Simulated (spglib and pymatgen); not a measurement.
**PrAlCu in P-62m**

Space group P-62m (No. 189); a = b = 7.2774 Å, c = 4.0771 Å, α = β = 90.00°, γ = 120.00°

```tsv
atom	site	symmetry	x	y	z
Pr	3g	m2m	0.4199	0.4199	0.5000
Al	3f	m2m	0.0000	0.2237	0.0000
Cu	2c	-6..	0.3333	0.6667	0.0000
Cu	1b	-62m	0.0000	0.0000	0.5000
```

Problem. Do the factor-group analysis of the Γ-point phonons.

Solution. Point group -6m2, 9 atoms in the primitive cell, 27 modes. Γ = 2A1' + 2A2' + 7E' + A1'' + 4A2'' + 2E''. Acoustic: E' + A2''. IR active: 6E' + 3A2''. Raman active: 2A1' + 6E' + 2E''. Silent: 2A2' + A1''. (Labels as in phonopy's character tables, standard setting.)

Structure: Materials Project mp-1078692, relaxed with DFT. Worked out with spglib and pymatgen to 0.01 Å.
